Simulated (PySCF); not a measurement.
Gas-phase reaction: GeHCl + 2 H → GeH2 + HCl

Energies from PySCF, thermal terms from the rigid-rotor harmonic-oscillator model, ideal gas at 1 bar. † marks an energy on the PBE0/def2-TZVP geometry and frequencies; other levels use their own. MP2 and CCSD(T) freeze the core. 6-31G* has spherical d functions here. Open shells (unrestricted): H (multiplicity 2); the rest are closed-shell singlets. Ge: all electrons, no relativistic terms. GeHCl, GeH2: computed as isolated molecules; such fragments, hydroxides, amides, oligomers or adducts are transient or little studied in the gas. MP2 isn't extrapolated to the basis-set limit; its ΔH°(298 K) is -291.3 kJ in def2-SVP and -299.2 kJ in def2-TZVPP. CCSD(T) isn't extrapolated to the basis-set limit; its ΔH°(298 K) is -320.3 kJ in def2-SVP and -329.9 kJ in def2-TZVPP. The harmonic model lacks anharmonicity and excited electronic states, which grow with temperature; levels with a mode under 35 cm⁻¹ are left out.

```csv
level,"ΔE electronic, kJ","ΔH°(298 K), kJ","ΔS°(298 K), J/K","ΔG°(1200 K), kJ"
CCSD(T)/def2-SVP†,-344,-320,-87,-202
CCSD(T)/def2-TZVPP†,-354,-330,-87,-211
HF/6-31G*,-245,-220,-87,-101
MP2/def2-SVP†,-315,-291,-87,-173
MP2/def2-TZVPP†,-323,-299,-87,-180
PBE/def2-TZVP†,-322,-298,-87,-179
PBE0/def2-QZVP†,-331,-308,-87,-189
PBE0/def2-TZVP,-327,-303,-87,-185
r2SCAN/def2-TZVP†,-331,-307,-87,-189
ωB97M-V/def2-TZVP†,-343,-320,-87,-201
```
ΔH° is lowest at CCSD(T)/def2-TZVPP† and highest at HF/6-31G*. No reference value is set beside these.
